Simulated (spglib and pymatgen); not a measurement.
The cell below is in an arbitrary setting: basis, origin, orientation and order of atoms are not standard.

```
BaPr2CoS5
1.0
   12.52613    -6.95813    -6.36782
   -0.47118    -1.59084    -8.62685
   -4.46556     4.93324    -4.30752
Ba Co Pr S
2 2 4 10
Direct
  0.53463   0.56061   0.52736
  0.03463   0.56061   0.02736
  0.03463   0.56061   0.52736
  0.53463   0.56061   0.02736
  0.94785   0.23417   0.76702
  0.12141   0.88705   0.61414
  0.44785   0.23417   0.94058
  0.62141   0.88705   0.78770
  0.79371   0.26987   0.28644
  0.28463   0.56061   0.27736
  0.56629   0.26987   0.34976
  0.06629   0.26987   0.55902
  0.77555   0.85135   0.26828
  0.50297   0.85135   0.99570
  0.27555   0.85135   0.47754
  0.00297   0.85135   0.20496
  0.78463   0.56061   0.77736
  0.29371   0.26987   0.07718
```

### Question
Find the space group, the conventional cell and the occupied Wyckoff positions.

### Answer
Tetragonal, point group 4/mmm, Pearson symbol tI36; the primitive cell holds 18 atoms. Sites, in one of the equivalent choices of origin:

Space group I4/mcm (No. 140); a = 7.9267 Å, b = 7.9267 Å, c = 13.5291 Å, α = 90.00°, β = 90.00°, γ = 90.00°

```csv
atom,site,symmetry,x,y,z
Ba,4a,422,0.0000,0.0000,0.2500
Pr,8h,m.2m,0.1632,0.3368,0.0000
Co,4b,-42m,0.0000,0.5000,0.2500
S,16l,..m,0.3546,0.1454,0.1363
S,4c,4/m..,0.0000,0.0000,0.0000
```

Structure: Materials Project mp-16451, relaxed with DFT. (spglib and pymatgen; tolerance 0.01 Å.)
